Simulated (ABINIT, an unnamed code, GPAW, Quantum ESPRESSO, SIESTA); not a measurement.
## One structure in several programs: Ta₃N (P1, 4 atoms in the cell)

Self-consistent single point.

```xyz
4
Lattice="3.0322 0.0000 0.0000 -1.5161 2.6260 0.0000 0.0000 0.0000 7.5241" Properties=species:S:1:pos:R:3 pbc="T T T"
Ta     0.0921    -0.0156     3.7161
Ta    -0.0153     1.7605     1.2565
Ta     1.5095     0.8166     6.2761
N     -0.0702     0.0645     0.0375
```

Shared settings, as the unnamed code writes them: kpoints.mp_grid.grid = 4 4 2; scf.occupations.method = fermi_dirac; scf.occupations.width = 0.1 eV. Potentials and cutoffs stand in the table.

```tsv
code	model	pressure (GPa)	largest force (eV/Å)	cutoff
ABINIT	PBEsol, norm-conserving pseudopotentials (PseudoDojo nc-sr-04 PBEsol standard)	-4.85	1.645	1143 eV
Quantum ESPRESSO	PBEsol, GBRV 1.5 ultrasoft (PBESOL) pseudopotentials	-6.44	1.696	40 Ry
GPAW	PBEsol, GPAW PAW datasets PBEsol (made by gpaw-setup)	–	1.692	900 eV
SIESTA	GGA PBEsol, numerical atomic orbitals TZP, PseudoDojo PBEsol standard norm-conserving potentials (rewritten from UPF to PSML)	-7.38	1.734	grid 300 Ry
unnamed code	PBEsol, PAW files made with PBE	-4.92	1.670	420 eV
```

Size of the force on each atom (eV/Å): Sizes of forces hide their directions.

```
code                Ta1    Ta2    Ta3     N4
----------------  -----  -----  -----  -----
ABINIT            0.745  0.813  1.247  1.645
Quantum ESPRESSO  0.747  0.870  1.303  1.696
GPAW              0.742  0.880  1.310  1.692
SIESTA            0.725  1.086  1.480  1.734
unnamed           0.745  0.833  1.266  1.670
```

A dash marks a value that a program does not give, or that is left out as unsure.

On the unnamed code's run: spin-orbit coupling is off. Spin polarisation is off.

The spread over the programs that give each value: pressure within 2.53 GPa; largest force within 0.089 eV/Å.

SIESTA uses small atom-centred bases, whose incompleteness enters pressures, forces and empty levels differently from a plane-wave cutoff. The unnamed code's pressure is given at a fixed set of plane waves, as the other plane-wave codes print theirs; with its correction for the finite basis it is -4.80 GPa. The pressure of GPAW is left out: its cutoff lies under the one at which its stress was checked. In the pressure, Quantum ESPRESSO (by 1.52) and SIESTA (by 2.46) lie more than 1 GPa from the median of the plane-wave programs. In the force vectors, SIESTA (by 0.266) lies more than 0.08 eV/Å from the median of the plane-wave programs.

On the base mesh (8 8 3) the same programs gave: the unnamed code pressure -4.78 GPa; Quantum ESPRESSO pressure -6.30 GPa; ABINIT pressure -4.70 GPa; SIESTA pressure -7.14 GPa.

The starting cell comes from a database of computed structures (which also holds hypothetical and non-ambient phases and stackings), without a prior relaxation at this level. Its atoms were displaced at random from the sites of space group no. 164.

Left out of this page: CP2K (on another mesh).

Keys are those of the unnamed code.
